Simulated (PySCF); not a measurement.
Gas-phase reaction: SiF₃OH = SiF₂ + O + F + H

Computed with PySCF and rigid-rotor harmonic-oscillator thermochemistry at 1 bar. † marks an energy on the PBE0/def2-TZVP geometry and frequencies; other levels use their own. MP2 freezes the core. Open shells (unrestricted): O (multiplicity 3), F (multiplicity 2), H (multiplicity 2); the rest are closed-shell singlets. Spin-orbit splitting is ignored; it lowers the true energy and changes the entropy of O, F. SiF₃OH: computed as isolated molecules; such fragments, hydroxides, amides, oligomers or adducts are transient or little studied in the gas. MP2 isn't extrapolated to the basis-set limit.

MP2/def2-SVP† gives ΔH°(298 K) = 1388 kJ.

Question: What do MP2/def2-TZVPP†, PBE0/def2-TZVP, ωB97X-V/def2-TZVP† give?

Answer: MP2/def2-TZVPP†: 1494 kJ; PBE0/def2-TZVP: 1418 kJ; ωB97X-V/def2-TZVP†: 1440 kJ. For scale, ΔH°(298 K) is 1388 kJ at this level, 1433 kJ at ωB97M-V/def2-TZVP†, and runs from 1020 to 1761 kJ over the 20 levels computed.
